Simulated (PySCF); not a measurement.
C2H4F2Si. Atoms are numbered in the order given.

```xyz
9

F      1.8264     0.9008    -1.0094
C      1.7415    -0.3223    -0.4537
C      0.6117    -0.7430     0.1166
Si    -0.9328     0.2991     0.1993
F     -2.0715    -0.6069     0.9398
H      2.6847    -0.8697    -0.5431
H      0.6245    -1.7499     0.5466
H     -1.4341     0.6523    -1.1514
H     -0.7290     1.5271     1.0066
```
Charge 0, spin multiplicity 1.

Geometry optimised at TPSSh-D3(BJ)/def2-SVP. The structure was generated by enumeration; whether it is a known compound was not checked. The values are those of a single conformer.

These are TDA-PBE/def2-SVPD run with PySCF values and carry that method's errors.

Vertical excitations. Isolated molecule, no solvent.

Computed UV-visible absorptions:
```csv
state,energy (eV),λ (nm),f,main pairs
S1,6.11,203,0.002,HOMO→LUMO+1 100 %
S2,6.54,189,0.135,"HOMO−2→LUMO 58 %, HOMO→LUMO 39 %"
S3,6.74,184,0.003,HOMO−1→LUMO 97 %
S4,6.93,179,0.003,HOMO→LUMO+2 100 %
S5,7.36,168,0.221,"HOMO→LUMO 39 %, HOMO−2→LUMO 33 %, HOMO−1→LUMO+1 13 %"
S6,7.39,168,0.007,HOMO→LUMO+3 98 %
S7,7.64,162,0.017,HOMO→LUMO+4 83 %
S8,7.65,162,0.024,HOMO−1→LUMO+1 76 %
S9,7.70,161,0.000,HOMO−2→LUMO+1 93 %
S10,7.83,158,0.000,HOMO−3→LUMO 99 %
T1,4.21,294,0,HOMO→LUMO 98 %
T2,5.99,207,0,HOMO→LUMO+1 98 %
T3,6.22,199,0,HOMO−1→LUMO 98 %
T4,6.41,193,0,HOMO−2→LUMO 98 %
```
Triplets are in the Tamm–Dancoff approximation.
